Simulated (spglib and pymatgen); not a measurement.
```
CELL_PARAMETERS angstrom
      3.94142     0.00000     0.00000
      0.00000     3.94142     0.00000
      0.00000     0.00000    15.31272
ATOMIC_POSITIONS crystal
  Rb 0.50000 0.50000 0.50000
  Ca 0.50000 0.50000 0.84980
  Ca 0.50000 0.50000 0.15020
  Ta 0.00000 0.00000 0.00000
  Ta 0.00000 0.00000 0.27995
  Ta 0.00000 0.00000 0.72005
  O  0.00000 0.00000 0.60260
  O  0.00000 0.00000 0.39740
  O  0.50000 0.00000 0.74736
  O  0.50000 0.00000 0.25264
  O  0.00000 0.50000 0.74736
  O  0.00000 0.50000 0.25264
  O  0.00000 0.50000 0.00000
  O  0.50000 0.00000 0.00000
  O  0.00000 0.00000 0.12876
  O  0.00000 0.00000 0.87124
```

Question: Give it as an XYZ file.

Answer: 
```xyz
16
Lattice="3.9414 0.0000 0.0000 0.0000 3.9414 0.0000 0.0000 0.0000 15.3127" Properties=species:S:1:pos:R:3 pbc="T T T"
Rb     1.9707     1.9707     7.6564
Ca     1.9707     1.9707    13.0127
Ca     1.9707     1.9707     2.3000
Ta     0.0000     0.0000     0.0000
Ta     0.0000     0.0000     4.2868
Ta     0.0000     0.0000    11.0259
O      0.0000     0.0000     9.2274
O      0.0000     0.0000     6.0853
O      1.9707     0.0000    11.4441
O      1.9707     0.0000     3.8686
O      0.0000     1.9707    11.4441
O      0.0000     1.9707     3.8686
O      0.0000     1.9707     0.0000
O      1.9707     0.0000     0.0000
O      0.0000     0.0000     1.9717
O      0.0000     0.0000    13.3411
```

Structure: Materials Project mp-6680, relaxed with DFT. Analysis: spglib and pymatgen, 0.01 Å.
